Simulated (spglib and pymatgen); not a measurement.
Space group Fm-3m (No. 225); a = b = c = 6.967 Å, α = β = γ = 90.00°

```json
[
 {"atom": "Li", "site": "4b", "symmetry": "m-3m", "x": "0.5000", "y": "0.5000", "z": "0.5000"},
 {"atom": "Mg", "site": "4a", "symmetry": "m-3m", "x": "0.0000", "y": "0.0000", "z": "0.0000"},
 {"atom": "Mg", "site": "8c", "symmetry": "-43m", "x": "0.2500", "y": "0.2500", "z": "0.2500"}
]
```

### Question
List all atoms of the conventional cell.

### Answer
16 atoms, in fractional coordinates:

```csv
atom,x,y,z
Li,0.0000,0.0000,0.5000
Li,0.0000,0.5000,0.0000
Li,0.5000,0.0000,0.0000
Li,0.5000,0.5000,0.5000
Mg,0.0000,0.0000,0.0000
Mg,0.0000,0.5000,0.5000
Mg,0.5000,0.0000,0.5000
Mg,0.5000,0.5000,0.0000
Mg,0.2500,0.2500,0.2500
Mg,0.2500,0.2500,0.7500
Mg,0.2500,0.7500,0.2500
Mg,0.2500,0.7500,0.7500
Mg,0.7500,0.2500,0.2500
Mg,0.7500,0.2500,0.7500
Mg,0.7500,0.7500,0.2500
Mg,0.7500,0.7500,0.7500
```

Coordinates from mp-1094603 of the Materials Project (computed, not measured). Worked out with spglib and pymatgen to 0.01 Å.
